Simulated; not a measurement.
MgSe (rock salt), cell Mg32Se32, started from the crystal [in the run: it stayed crystalline; mean temperature 794 K (target 780 K); density 3.85 g/cm³, volume +9 % from the start crystal's; Γ point only, which a denser mesh shifts by -0.3 GPa in pressure and 0.04 eV/Å in forces]. 

Sketch as numbers the mass-weighted velocity spectrum (vibrational or phonon density of states, unit area over THz) that PBE, large-core Se gives.


```tsv
f (THz)	total	Mg	Se
0.2	0.001	0.000	0.001
0.8	0.004	0.001	0.003
1.3	0.016	0.004	0.012
1.9	0.18	0.035	0.14
2.4	0.19	0.031	0.16
3.0	0.19	0.054	0.14
3.5	0.19	0.063	0.13
4.1	0.20	0.093	0.10
4.6	0.21	0.12	0.093
5.2	0.13	0.096	0.033
5.7	0.088	0.068	0.020
6.3	0.080	0.065	0.016
6.9	0.073	0.062	0.012
7.4	0.064	0.056	0.007
8.0	0.046	0.041	0.005
8.5	0.039	0.035	0.004
9.1	0.036	0.033	0.003
9.6	0.025	0.023	0.002
10.2	0.014	0.012	0.002
10.7	0.009	0.008	0.001
11.3	0.005	0.004	0.001
11.8	0.004	0.003	0.001
12.4	0.003	0.002	0.001
12.9	0.002	0.001	0.000
13.5	0.001	0.001	0.000
```
Each row is the mean over a bin 0.6 THz wide; the run resolves 0.5 THz. So small a cell holds few wavevectors, so the spectrum is spikier than the bulk's.
